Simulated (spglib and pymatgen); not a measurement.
## YbAlPd in Pnma

Space group Pnma (No. 62); a = 7.1776 Å, b = 4.2559 Å, c = 7.9124 Å, α = 90.00°, β = 90.00°, γ = 90.00°

```json
[
 {"atom": "Yb", "site": "4c", "symmetry": ".m.", "x": "0.0271", "y": "0.2500", "z": "0.6772"},
 {"atom": "Al", "site": "4c", "symmetry": ".m.", "x": "0.1415", "y": "0.2500", "z": "0.0639"},
 {"atom": "Pd", "site": "4c", "symmetry": ".m.", "x": "0.2829", "y": "0.2500", "z": "0.3816"}
]
```

In the conventional cell, repeated periodically, the Al atom at (0.1415, 0.2500, 0.0639) of the first cell is replaced by Sc; no atom relaxes.

Task: What space group results, and how do the sites split?

Result: Monoclinic, point group m (order 2, from 8), Pearson symbol mP12. Sites in one of the equivalent settings:

Space group Pm (No. 6); a = 7.1776 Å, b = 4.2559 Å, c = 7.9124 Å, α = 90.00°, β = 90.00°, γ = 90.00°

```tsv
atom	site	symmetry	x	y	z
Yb	1a	m	0.0271	0.0000	0.6772
Yb	1b	m	0.9729	0.5000	0.3228
Yb	1b	m	0.4729	0.5000	0.1772
Yb	1a	m	0.5271	0.0000	0.8228
Sc	1a	m	0.1415	0.0000	0.0639
Al	1b	m	0.8585	0.5000	0.9361
Al	1b	m	0.3585	0.5000	0.5639
Al	1a	m	0.6415	0.0000	0.4361
Pd	1a	m	0.2829	0.0000	0.3816
Pd	1b	m	0.7171	0.5000	0.6184
Pd	1b	m	0.2171	0.5000	0.8816
Pd	1a	m	0.7829	0.0000	0.1184
```

The structure is the DFT-relaxed one (GGA, GGA+U or r2SCAN) of Materials Project entry mp-569338. By spglib and pymatgen, symprec 0.01 Å.
